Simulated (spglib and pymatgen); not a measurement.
# Ba2Li3TaN4 in C2/c

Space group C2/c (No. 15); a = 11.3657 Å, b = 5.7187 Å, c = 11.1346 Å, α = γ = 90.00°, β = 118.87°

| atom | site | symmetry | x | y | z |
|---|---|---|---|---|---|
| Ba | 8f | 1 | 0.1530 | 0.2183 | 0.6117 |
| Li | 4e | 2 | 0.0000 | 0.6156 | 0.2500 |
| Li | 8f | 1 | 0.1762 | 0.2935 | 0.0424 |
| Ta | 4e | 2 | 0.0000 | 0.1375 | 0.2500 |
| N | 8f | 1 | 0.3617 | 0.4317 | 0.1127 |
| N | 8f | 1 | 0.0769 | 0.3405 | 0.1624 |

Question: Generate every atomic position in the conventional cell.

Answer: 40 atoms, in fractional coordinates:

```
atom       x       y       z
----  ------  ------  ------
Ba    0.1530  0.2183  0.6117
Ba    0.1530  0.7817  0.1117
Ba    0.3470  0.2817  0.3883
Ba    0.3470  0.7183  0.8883
Ba    0.6530  0.2817  0.1117
Ba    0.6530  0.7183  0.6117
Ba    0.8470  0.2183  0.8883
Ba    0.8470  0.7817  0.3883
Li    0.0000  0.3844  0.7500
Li    0.0000  0.6156  0.2500
Li    0.5000  0.1156  0.2500
Li    0.5000  0.8844  0.7500
Li    0.1762  0.2935  0.0424
Li    0.1762  0.7065  0.5424
Li    0.3238  0.2065  0.9576
Li    0.3238  0.7935  0.4576
Li    0.6762  0.2065  0.5424
Li    0.6762  0.7935  0.0424
Li    0.8238  0.2935  0.4576
Li    0.8238  0.7065  0.9576
Ta    0.0000  0.1375  0.2500
Ta    0.0000  0.8625  0.7500
Ta    0.5000  0.3625  0.7500
Ta    0.5000  0.6375  0.2500
N     0.1383  0.0683  0.8873
N     0.1383  0.9317  0.3873
N     0.3617  0.4317  0.1127
N     0.3617  0.5683  0.6127
N     0.6383  0.4317  0.3873
N     0.6383  0.5683  0.8873
N     0.8617  0.0683  0.6127
N     0.8617  0.9317  0.1127
N     0.0769  0.3405  0.1624
N     0.0769  0.6595  0.6624
N     0.4231  0.1595  0.8376
N     0.4231  0.8405  0.3376
N     0.5769  0.1595  0.6624
N     0.5769  0.8405  0.1624
N     0.9231  0.3405  0.3376
N     0.9231  0.6595  0.8376
```

Structure: Materials Project mp-573677, relaxed with DFT. Analysis: spglib and pymatgen, 0.01 Å.
